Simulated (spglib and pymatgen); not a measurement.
This cell was written in a non-standard basis with a shifted origin.

```cif
data_HgLu
_chemical_formula_sum 'Hg1 Lu1'
_space_group_name_H-M_alt 'P 1'
_space_group_IT_number 1
_cell_length_a 3.61003
_cell_length_b 5.10535
_cell_length_c 3.61003
_cell_angle_alpha 135.000
_cell_angle_beta 90.000
_cell_angle_gamma 90.000
loop_
_space_group_symop_operation_xyz
  'x, y, z'
loop_
_atom_site_label
_atom_site_type_symbol
_atom_site_fract_x
_atom_site_fract_y
_atom_site_fract_z
_atom_site_occupancy
Hg1 Hg 0.10603 0.57489 0.57584 1
Lu1 Lu 0.60603 0.07489 0.57584 1
```

**Question.** Determine the space group and list the independent atoms.

**Answer.** Cubic, point group m-3m, Pearson symbol cP2, CsCl type structure; the primitive cell holds 2 atoms. Sites, in one of the equivalent choices of origin:

Space group Pm-3m (No. 221); a = 3.6100 Å, b = 3.6100 Å, c = 3.6100 Å, α = 90.00°, β = 90.00°, γ = 90.00°

| atom | site | symmetry | x | y | z |
|---|---|---|---|---|---|
| Lu | 1b | m-3m | 0.5000 | 0.5000 | 0.5000 |
| Hg | 1a | m-3m | 0.0000 | 0.0000 | 0.0000 |

The structure is the DFT-relaxed one (GGA, GGA+U or r2SCAN) of Materials Project entry mp-2522. By spglib and pymatgen, symprec 0.01 Å.
